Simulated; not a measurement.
DFT, PBE, plane waves, the program's default PAW files: Al(111) slab of 6 layers, 1x1, C adatom, atoms displaced (Al6C), unrelaxed, 7 atoms. Basis and mesh were picked for this test and aren't claimed converged.

```
Quantity                                                   Value
------------------------------  --------------------------------
cell                            2.86, 2.86, 33.29 Å; 90, 90, 60°
distance to the nearest atom                      2.05 to 2.84 Å
task                                                single point
k mesh                                                   10×10×1
hamiltonian.xc                                               pbe
kind of files                                                paw
scf.occupations.method                               fermi_dirac
scf.occupations.width                                     0.1 eV
output.forces                                               true
binding of workers (--pin)                                   off
k-point pools (--kpoint-pools)                                 1
memory maximum (--max-ram)                                  8GiB
accuracy                                        medium (default)
basis.precision                                   auto (default)
basis.xc_grid                                        2 (default)
scf.eigensolver.kind                              auto (default)
scf.convergence.dr2_threshold                    1e-07 (default)
scf.lower_state_search                           light (default)
k-points after symmetry                                       52
bands at the start                                            18
electrons                                                     22
plane waves at Γ                                            4623
cutoff (eV)                                                  420
FFT grid                                               20×20×225
symmetry operations                                            1
```

Settings of this run: scf.mixing.algorithm = anderson, scf.mixing.preconditioner = auto, scf.mixing.ndim = 1, scf.algorithm = auto; 4 threads.

```tsv
iteration	dr2 (eV)	Hψ
1	1.49e1	7188
2	5.27e-2	1400
3	7.31e-3	1325
4	4.31e-3	1581
5	3.27e-3	1718
6	2.33e-3	1588
7	1.70e-3	1572
8	1.21e-3	1555
9	8.96e-4	1586
10	6.60e-4	1632
11	4.96e-4	1654
12	3.62e-4	1609
13	2.65e-4	1571
14	1.92e-4	1539
…	…	…
20	3.13e-5	1598
21	2.31e-5	1580
22	1.70e-5	1624
23	1.25e-5	1543
24	9.26e-6	1509
25	6.93e-6	1555
26	5.17e-6	1651
27	3.82e-6	1539
…	…	…
32	8.28e-7	1559
33	6.09e-7	1629
34	4.43e-7	1545
35	3.22e-7	1520
36	2.36e-7	1519
37	1.75e-7	1573
38	1.30e-7	1605
39	9.42e-8	3485
```

It converged after 39 SCF iterations (all cycles of the run, searches included).

**Question.** The cycle is slow. Which setting should be changed?

**Answer.** Several could match; the one computed here: scf.mixing.ndim = not set (7 SCF iterations (all cycles of the run, searches included)) or scf.mixing.ndim = 4 (7 SCF iterations (all cycles of the run, searches included)) or scf.mixing.ndim = 16 (7 SCF iterations (all cycles of the run, searches included)), all else kept. The first change moves the result by: energy under 0.001 meV/atom, forces (largest component) 0.17 meV/Å. Counts are of single runs.

Keys are those of the program.
